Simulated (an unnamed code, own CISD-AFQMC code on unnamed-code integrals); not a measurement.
CH2S, SMILES `C=S` (lower singlet) (charge 0, multiplicity 1). This singlet lies 1.88 eV below the relaxed triplet at the level composite: frozen-core CCSD(T) with HF/cc-pVQZ and the correlation energy extrapolated as X^-3 from cc-pVTZ and cc-pVQZ, plus phaseless AFQMC minus CCSD(T) in cc-pVTZ // B3LYP-D3(BJ)/def2-TZVP (unnamed code).

Cartesian coordinates (Å):
```xyz
4

C     -0.1098     0.0098     0.2241
S      1.4794    -0.1317     0.4031
H     -0.5957     0.9750     0.0911
H     -0.7739    -0.8530     0.2275
```
Charge 0, spin multiplicity 1.

Frozen-core correlation energies in cc-pVTZ at a geometry from B3LYP-D3(BJ)/def2-TZVP, on an HF energy of -436.55674 Ha (<S^2> = 0.00, restricted and unstable towards unrestricted orbitals). Wave-function levels are from the unnamed code, the walk from an own CISD-AFQMC code on the unnamed code integrals (time step 0.005/Ha, trial state from CCSD amplitudes, largest double 0.14).

| level | correlation energy (mHa) |
|---|---|
| MP2 | -334.8 |
| CCSD | -359.8 |
| CCSD(T) | -377.9 |

Question: What correlation energy does phaseless AFQMC give, and where does it lie among these levels?

Answer: -379.4 ± 0.4 mHa (one standard error). AFQMC minus each level: MP2 -44.6 mHa, CCSD -19.6 mHa, CCSD(T) -1.4 mHa.
